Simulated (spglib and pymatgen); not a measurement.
Film: SmAgAs2, Pnma (No. 62), a = 21.2023 Å, b = 4.0014 Å, c = 4.0353 Å, α = β = γ = 90.00°.

Substrate: CaF2, Fm-3m (No. 225), a = b = c = 5.5160 Å, α = β = γ = 90.00°; face (001).

Task: How well do low-index faces of SmAgAs2 match CaF2 (001)? Give a small common cell within about 3 % in length and 1 % in angle.

Result: One answer among several that fit: lattice matching after Zur and McGill, cells up to 250 Å², about 3 % in length and 1 % in angle, strain as put on the film; geometry alone, chemistry at the interface ignored.

| film face | film meshes | substrate meshes | area (Å²) | side 1 (Å) | side 2 (Å) | angle (°) | strain 1 (%) | strain 2 (%) |
|---|---|---|---|---|---|---|---|---|
| (100) | 2 | 2 | 30.4 | 5.52 | 5.52 | 90.0 | -2.9 | -2.9 |
| (010) | none | – | – | – | – | – | – | – |
| (001) | 2 | 11 | 167.3 | 3.90 | 42.90 | 90.0 | -2.5 | +1.2 |
| (110) | none | – | – | – | – | – | – | – |

CaF2: Coordinates from mp-2741 of the Materials Project (computed, not measured).

Coordinates from mp-867175 of the Materials Project (computed, not measured). By spglib and pymatgen, symprec 0.01 Å.
